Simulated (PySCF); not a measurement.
Gas-phase reaction: 3 BH + 6 N + 3 BH₃ ⇌ 2 borazine

Method: PySCF energies (xtb for GFN2) plus ideal-gas RRHO corrections (1 bar). † marks an energy on the PBE0/def2-TZVP geometry and frequencies; other levels use their own. MP2 freezes the core. 6-31G* has spherical d functions here. Open shells (unrestricted): N (multiplicity 4); the rest are closed-shell singlets. GFN2 has no spin-polarisation term. B3LYP is the form with VWN-RPA correlation. MP2 isn't extrapolated to the basis-set limit.

GFN2-xTB gives ΔH°(298 K) = -7451 kJ.

Q: What do B3LYP/6-31G*, PBE0/def2-SVP†, MP2/def2-TZVPP† give?

A: B3LYP/6-31G*: -5427 kJ; PBE0/def2-SVP†: -5746 kJ; MP2/def2-TZVPP†: -5521 kJ. For scale, ΔH°(298 K) is -7451 kJ at this level, -5541 kJ at ωB97M-V/def2-TZVP†, and runs from -7451 to -3653 kJ over the 18 levels computed († marks an energy on the PBE0/def2-TZVP geometry).
